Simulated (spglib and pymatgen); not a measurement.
## Ba$_{7}$Al$_{13}$ in P-3m1

Space group P-3m1 (No. 164); a = b = 6.061 Å, c = 17.309 Å, α = β = 90.00°, γ = 120.00°

| atom | site | symmetry | x | y | z |
|---|---|---|---|---|---|
| Ba | 2d | 3m. | 0.6667 | 0.3333 | 0.3218 |
| Ba | 2d | 3m. | 0.6667 | 0.3333 | 0.1077 |
| Ba | 2c | 3m. | 0.0000 | 0.0000 | 0.3932 |
| Ba | 1a | -3m. | 0.0000 | 0.0000 | 0.0000 |
| Al | 3f | .2/m. | 0.5000 | 0.5000 | 0.5000 |
| Al | 6i | .m. | 0.1616 | 0.3232 | 0.2163 |
| Al | 2d | 3m. | 0.3333 | 0.6667 | 0.3464 |
| Al | 2d | 3m. | 0.3333 | 0.6667 | 0.0998 |

In the conventional cell, repeated periodically, the Ba atom at (0.6667, 0.3333, 0.1077) of the first cell is removed; no atom relaxes.

Q: Which space group has the crystal after this change?

A: Trigonal, point group 3m (order 6, from 12), Pearson symbol hP19. (No energy is implied.) Sites in one of the equivalent settings:

Space group P3m1 (No. 156); a = b = 6.061 Å, c = 17.309 Å, α = β = 90.00°, γ = 120.00°

```json
[
 {"atom": "Ba", "site": "1c", "symmetry": "3m.", "x": "0.6667", "y": "0.3333", "z": "0.3218"},
 {"atom": "Ba", "site": "1b", "symmetry": "3m.", "x": "0.3333", "y": "0.6667", "z": "0.6782"},
 {"atom": "Ba", "site": "1b", "symmetry": "3m.", "x": "0.3333", "y": "0.6667", "z": "0.8923"},
 {"atom": "Ba", "site": "1a", "symmetry": "3m.", "x": "0.0000", "y": "0.0000", "z": "0.6068"},
 {"atom": "Ba", "site": "1a", "symmetry": "3m.", "x": "0.0000", "y": "0.0000", "z": "0.3932"},
 {"atom": "Ba", "site": "1a", "symmetry": "3m.", "x": "0.0000", "y": "0.0000", "z": "0.0000"},
 {"atom": "Al", "site": "3d", "symmetry": ".m.", "x": "0.5000", "y": "0.5000", "z": "0.5000"},
 {"atom": "Al", "site": "3d", "symmetry": ".m.", "x": "0.3232", "y": "0.1616", "z": "0.7837"},
 {"atom": "Al", "site": "3d", "symmetry": ".m.", "x": "0.1616", "y": "0.3232", "z": "0.2163"},
 {"atom": "Al", "site": "1b", "symmetry": "3m.", "x": "0.3333", "y": "0.6667", "z": "0.3464"},
 {"atom": "Al", "site": "1c", "symmetry": "3m.", "x": "0.6667", "y": "0.3333", "z": "0.6536"},
 {"atom": "Al", "site": "1b", "symmetry": "3m.", "x": "0.3333", "y": "0.6667", "z": "0.0998"},
 {"atom": "Al", "site": "1c", "symmetry": "3m.", "x": "0.6667", "y": "0.3333", "z": "0.9002"}
]
```

The structure is the DFT-relaxed one (GGA, GGA+U or r2SCAN) of Materials Project entry mp-1952. Analysis: spglib and pymatgen, 0.01 Å.
